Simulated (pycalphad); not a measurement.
Source of the numbers: pycalphad with the COST 507 light-alloy database (1999); pressure 1 atm. The database dates from 1999; later assessments differ in places, in temperatures and in the compounds included. Phase fractions are per mole of atoms.

### Question
Compare equilibrium and Scheil-Gulliver solidification of Al-9.14Sn-0.68Zn (at.%).

### Answer
Both start at the liquidus, 616 °C. In full equilibrium the last liquid goes at 224 °C (range 392 K), and at 187 °C the alloy holds fcc + bct (Sn). With no diffusion in the solid (Scheil-Gulliver, steps of 2 K) the liquid lasts to an invariant point at 197 °C (range 419 K), where the last 0.02 of it freezes; the solid then holds fcc 0.91, bct (Sn) 0.09, hcp (Zn) under 0.01.

```json
[
 {"last step ahead of the change, T (°C)": "616", "liquid left there": "1.00", "liquid composition there (at.%)": "9.1 Sn, 0.68 Zn", "solids forming below it": "fcc"},
 {"last step ahead of the change, T (°C)": "220", "liquid left there": "0.09", "liquid composition there (at.%)": "94.7 Sn, 3.7 Zn", "solids forming below it": "bct (Sn) + fcc"},
 {"last step ahead of the change, T (°C)": "197", "liquid left there": "0.02", "liquid composition there (at.%)": "85.4 Sn, 13.4 Zn", "solids forming below it": "bct (Sn) + fcc + hcp (Zn)"}
]
```
Solids once formed stay as they are in this model, so peritectic reactions do not proceed; the changes are located to one step.
